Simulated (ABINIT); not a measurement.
**A worked fit of the energy against the cutoff, with one run withheld: KBr (I4mm, 2 atoms in the cell)**

```yaml
crystal:
  lattice:
    - [0.00000, 3.28350, 3.28350]
    - [3.28350, 0.00000, 3.28350]
    - [3.28350, 3.28350, 0.00000]
  atoms:
    - { symbol: K, position: [0.00761, 0.00761, 0.99239] }
    - { symbol: Br, position: [0.50000, 0.50000, 0.50000] }
```

Method: PBE, norm-conserving pseudopotentials (PseudoDojo nc-sr-05 PBE standard) (plane waves; ABINIT).

Base settings: pseudos = [K.upf, Br.upf]; ecut = 37 Ha; occopt = 3; tsmear = 0.01 eV; ngkpt = 3 3 3; nshiftk = 1; shiftk = 0 0 0; potentials = PseudoDojo nc-sr-05 PBE standard; nband = 13; kptopt = 1.

The last step of the ladder, which sets the zero, is ecut = 89 Ha.

The starting cell has typed, rounded lattice constants, without a prior relaxation at this level. Its lattice was rescaled by up to half a per cent. One atom was moved a little off its site on purpose.

An empirical form for the window shown: the miss falls exponentially with the largest wave vector, which goes as √cutoff: ln(ΔF) = a + b·√cutoff.

| ecut | √cutoff (√Ha) | F less the last step's (meV/atom) | ln of it |
|---|---|---|---|
| 15 Ha | 3.873 | 724.05 | 6.585 |
| 17 Ha | 4.123 | 408.07 | 6.011 |
| 18 Ha | 4.243 | 302.67 | 5.713 |
| 20 Ha | 4.472 | ? | ? |
| 22 Ha | 4.690 | 86.41 | 4.459 |

### Question
Fit the line to the 4 rows given and predict the withheld one.

### Answer
Means: x̄ = 4.2323, ȳ = 5.6920. Σ(x − x̄)(y − ȳ) = -0.9198 and Σ(x − x̄)² = 0.3506, so b = -2.623 and a = ȳ − b·x̄ = 16.793; ΔF halves for each 0.26 in √cutoff. The largest residual of the fitted rows is 0.049. At x = 4.472 the line gives 5.063, that is 158 meV/atom. The run gave 163.37 meV/atom, a miss of 5.37 meV/atom (3 %). The table is a window of a longer ladder. The rows were chosen because the form fits them, the withheld one included, so this shows the method and is no test of the form.

Left out of this page: 10 runs of the series outside the window shown, repeating another row's setting, or not comparable.
